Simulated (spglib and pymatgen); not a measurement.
Simulated powder pattern, Fe Kα, λ = 1.93735 Å (kinematic, ideal powder, no thermal factors, no anomalous dispersion; the 14 strongest lines at most, above 1 %, up to 2θ = 90°):

```json
[
 {"2θ (°)": "17.90", "I/Imax (%)": "100"},
 {"2θ (°)": "18.94", "I/Imax (%)": "39"},
 {"2θ (°)": "20.90", "I/Imax (%)": "41"},
 {"2θ (°)": "21.37", "I/Imax (%)": "81"},
 {"2θ (°)": "34.84", "I/Imax (%)": "68"},
 {"2θ (°)": "34.94", "I/Imax (%)": "70"},
 {"2θ (°)": "35.66", "I/Imax (%)": "96"},
 {"2θ (°)": "36.29", "I/Imax (%)": "77"},
 {"2θ (°)": "38.69", "I/Imax (%)": "35"},
 {"2θ (°)": "43.54", "I/Imax (%)": "40"},
 {"2θ (°)": "47.49", "I/Imax (%)": "47"},
 {"2θ (°)": "52.49", "I/Imax (%)": "36"},
 {"2θ (°)": "54.83", "I/Imax (%)": "46"},
 {"2θ (°)": "55.55", "I/Imax (%)": "38"}
]
```

Q: To which candidate does the pattern belong?
A. Na3GdBr6, P2₁/c (No. 14), a = 7.1996 Å, b = 7.7029 Å, c = 12.8324 Å, α = γ = 90.00°, β = 122.91°
B. Na3ScBr6, P-31c (No. 163), a = b = 7.2385 Å, c = 13.1410 Å, α = β = 90.00°, γ = 120.00°
C. Na3HoBr6, P2₁/c (No. 14), a = 7.1403 Å, b = 7.6644 Å, c = 12.7437 Å, α = γ = 90.00°, β = 123.07°
D. Na3TbBr6, P2₁/c (No. 14), a = 7.1527 Å, b = 7.6905 Å, c = 12.8248 Å, α = γ = 90.00°, β = 122.98°

A: C, Na3HoBr6, P2₁/c (No. 14), a = 7.1403 Å, b = 7.6644 Å, c = 12.7437 Å, α = γ = 90.00°, β = 123.07°

Other candidates: Na3TbBr6, DFT-relaxed, Materials Project mp-1210309; Na3GdBr6, DFT-relaxed, Materials Project mp-619747; Na3ScBr6, DFT-relaxed, Materials Project mp-29417.

Coordinates from mp-1210506 of the Materials Project (computed, not measured). Analysis: spglib and pymatgen, 0.01 Å.
